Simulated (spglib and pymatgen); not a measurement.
# Nd(BRh)4 structure problem

A powder of Nd(BRh)4 is tetragonal.

Simulated powder pattern, Fe Kα, λ = 1.93735 Å (kinematic, ideal powder, no thermal factors, no anomalous dispersion; the 18 strongest lines at most, above 1 %, up to 2θ = 90°):

```json
[
 {"2θ (°)": "29.52", "I/Imax (%)": "21"},
 {"2θ (°)": "36.55", "I/Imax (%)": "49"},
 {"2θ (°)": "42.24", "I/Imax (%)": "11"},
 {"2θ (°)": "42.40", "I/Imax (%)": "22"},
 {"2θ (°)": "44.98", "I/Imax (%)": "83"},
 {"2θ (°)": "50.02", "I/Imax (%)": "100"},
 {"2θ (°)": "50.30", "I/Imax (%)": "73"},
 {"2θ (°)": "52.51", "I/Imax (%)": "11"},
 {"2θ (°)": "57.06", "I/Imax (%)": "36"},
 {"2θ (°)": "61.27", "I/Imax (%)": "15"},
 {"2θ (°)": "61.75", "I/Imax (%)": "5.5"},
 {"2θ (°)": "63.64", "I/Imax (%)": "9.4"},
 {"2θ (°)": "69.58", "I/Imax (%)": "14"},
 {"2θ (°)": "73.50", "I/Imax (%)": "9.0"},
 {"2θ (°)": "77.35", "I/Imax (%)": "7.4"},
 {"2θ (°)": "82.93", "I/Imax (%)": "23"},
 {"2θ (°)": "83.14", "I/Imax (%)": "19"},
 {"2θ (°)": "88.61", "I/Imax (%)": "8.6"}
]
```

Task: What lattice and cell parameters give these lines?

Result: Centring P, a = b = 5.376 Å, c = 7.550 Å, α = β = γ = 90.00°. Lines: 29.52° (110), 36.55° (102), 42.24° (200), 42.40° (112), 44.98° (201), 50.02° (211), 50.30° (103), 52.51° (202), 57.06° (212), 61.27° (220), 61.75° (004), 63.64° (203), 69.58° (222), 73.50° (302), 77.35° (312), 82.93° (321), 83.14° (303), 88.61° (322). The structure behind the pattern has space group P4₂/nmc, origin choice 1 (No. 137); the lines alone need not fix it.

Structure: Materials Project mp-973480, relaxed with DFT. By spglib and pymatgen, symprec 0.01 Å.
